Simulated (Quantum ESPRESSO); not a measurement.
# Quantum ESPRESSO run on CaMg (P1, 2 atoms in the cell): self-consistent single point

Level of theory: PBEsol, SSSP 1.1.2 efficiency (PBE) pseudopotentials (plane waves; Quantum ESPRESSO).

Input:

```fortran
&CONTROL
   calculation = 'scf',
   prefix = 'run',
   outdir = './work',
   pseudo_dir = './',
   tprnfor = .true.,
   tstress = .true.,
/
&SYSTEM
   ibrav = 0,
   nat = 2,
   ntyp = 2,
   ecutwfc = 40,
   ecutrho = 320,
   occupations = 'smearing',
   smearing = 'mp',
   degauss = 0.0147,
   input_dft = 'pbesol',
/
&ELECTRONS
   conv_thr = 1.0d-8,
/
ATOMIC_SPECIES
Ca    40.0780  Ca_pbe_v1.uspp.F.UPF
Mg    24.3050  Mg.pbe-n-kjpaw_psl.0.3.0.UPF
CELL_PARAMETERS {bohr}
   3.455836650     1.995227644    10.682419582
  -3.455836650     1.995227644    10.682419582
   0.000000000    -3.990457179    10.682419582
ATOMIC_POSITIONS {crystal}
Ca    0.004892000    0.000183000   -0.003894000
Mg    0.495108000    0.499817000    0.503894000
K_POINTS {automatic}
8 8 8  0 0 0
```

Output (repeated stretches shortened):

```
     file Mg.pbe-n-kjpaw_psl.0.3.0.UPF: wavefunction(s)  3S renormalized
     G-vector sticks info
     --------------------
     sticks:   dense  smooth     PW     G-vecs:    dense   smooth      PW
     Sum        1919     947    311                42733    14989    2833

     bravais-lattice index     =            0
     lattice parameter (alat)  =      11.4034  a.u.
     unit-cell volume          =     441.9434 (a.u.)^3
     number of atoms/cell      =            2
     number of atomic types    =            2
     number of electrons       =        12.00
     number of Kohn-Sham states=           10
     kinetic-energy cutoff     =      40.0000  Ry
     charge density cutoff     =     320.0000  Ry
     scf convergence threshold =      1.0E-08
     mixing beta               =       0.7000
     number of iterations used =            8  plain     mixing
     Exchange-correlation= PBESOL
                           (   1   4  10   8   0   0   0)

     crystal axes: (cart. coord. in units of alat)
               a(1) = (   0.303053   0.174968   0.936774 )
               a(2) = (  -0.303053   0.174968   0.936774 )
               a(3) = (   0.000000  -0.349935   0.936774 )

     reciprocal axes: (cart. coord. in units 2 pi/alat)
               b(1) = (  1.649877  0.952557  0.355831 )
               b(2) = ( -1.649877  0.952557  0.355831 )
               b(3) = (  0.000000 -1.905114  0.355831 )

     ./Ca_pbe_v1.uspp.F.UPF
     Pseudo is Ultrasoft + core correction, Zval = 10.0
     Using radial grid of  845 points,  6 beta functions with:
     Q(r) pseudized with  8 coefficients,  rinner =    1.500   1.500   1.500
                                                       1.500   1.500

     ./Mg.pbe-n-kjpaw_psl.0.3.0.UPF
     Pseudo is Projector augmented-wave + core cor, Zval =  2.0
     Shape of augmentation charge: PSQ
     Using radial grid of 1129 points,  4 beta functions with:
     Q(r) pseudized with 0 coefficients

     atomic species   valence    mass     pseudopotential
     Ca               10.00    40.07800     Ca( 1.00)
     Mg                2.00    24.30500     Mg( 1.00)

     No symmetry found

   Cartesian axes

     site n.     atom                  positions (alat units)
         1        Ca     tau(   1) = (   0.0014271   0.0022506   0.0011063  )
         2        Mg     tau(   2) = (  -0.0014271  -0.0022507   1.4040545  )

     number of k points=   260  Methfessel-Paxton smearing, width (Ry)=  0.0147

     Number of k-points >= 100: set verbosity='high' to print them.

     Dense  grid:    42733 G-vectors     FFT dimensions: (  72,  72,  72)

     Smooth grid:    14989 G-vectors     FFT dimensions: (  45,  45,  45)

     Initial potential from superposition of free atoms

     starting charge      11.9936, renormalised to      12.0000

     Self-consistent Calculation

     iteration #  1     ecut=    40.00 Ry     beta= 0.70
     Davidson diagonalization with overlap
     ethr =  1.00E-02,  avg # of iterations =  2.5

     Threshold (ethr) on eigenvalues was too large:
     Diagonalizing with lowered threshold

     Davidson diagonalization with overlap
     ethr =  2.63E-04,  avg # of iterations =  3.0

     total energy              =    -107.50573572 Ry
     estimated scf accuracy    <       0.03407892 Ry

     iteration #  2     ecut=    40.00 Ry     beta= 0.70
     Davidson diagonalization with overlap
     ethr =  2.84E-04,  avg # of iterations =  3.7

     total energy              =    -107.51491290 Ry
     estimated scf accuracy    <       0.05576689 Ry

     iteration #  3     ecut=    40.00 Ry     beta= 0.70
     Davidson diagonalization with overlap
     ethr =  2.84E-04,  avg # of iterations =  2.1

     total energy              =    -107.52239719 Ry
     estimated scf accuracy    <       0.00091054 Ry

   [... 5 blocks of this kind left out ...]

     iteration #  9     ecut=    40.00 Ry     beta= 0.70
     Davidson diagonalization with overlap
     ethr =  1.77E-09,  avg # of iterations =  1.7

     total energy              =    -107.52296939 Ry
     estimated scf accuracy    <       0.00000004 Ry

     iteration # 10     ecut=    40.00 Ry     beta= 0.70
     Davidson diagonalization with overlap
     ethr =  3.28E-10,  avg # of iterations =  3.0

     End of self-consistent calculation

     Number of k-points >= 100: set verbosity='high' to print the bands.

     the Fermi energy is     4.2111 ev

!    total energy              =    -107.52296940 Ry
     estimated scf accuracy    <          3.3E-11 Ry
     smearing contrib. (-TS)   =      -0.00005649 Ry
     internal energy E=F+TS    =    -107.52291292 Ry

     The total energy is F=E-TS. E is the sum of the following terms:
     one-electron contribution =     -48.05429375 Ry
     hartree contribution      =      24.97068329 Ry
     xc contribution           =     -13.19130963 Ry
     ewald contribution        =     -40.81222119 Ry
     one-center paw contrib.   =     -30.43577163 Ry

     convergence has been achieved in  10 iterations

     Forces acting on atoms (cartesian axes, Ry/au):

     atom    1 type  1   force =    -0.00043964   -0.00069476   -0.00093864
     atom    2 type  2   force =     0.00043964    0.00069476    0.00093864

     Total force =     0.001765     Total SCF correction =     0.000006

          total   stress  (Ry/bohr**3)                   (kbar)     P=       -7.51
  -0.00001199  -0.00000015  -0.00000014           -1.76       -0.02       -0.02
  -0.00000015  -0.00001172   0.00000032           -0.02       -1.72        0.05
  -0.00000014   0.00000032  -0.00012944           -0.02        0.05      -19.04

   JOB DONE.
```

The run converged in 10 iterations.

The starting cell comes from a database of computed structures (which also holds hypothetical and non-ambient phases and stackings), without a prior relaxation at this level. Its atoms were displaced at random from the sites of space group no. 166.

Cost on one core of a shared machine: roughly 4 min.
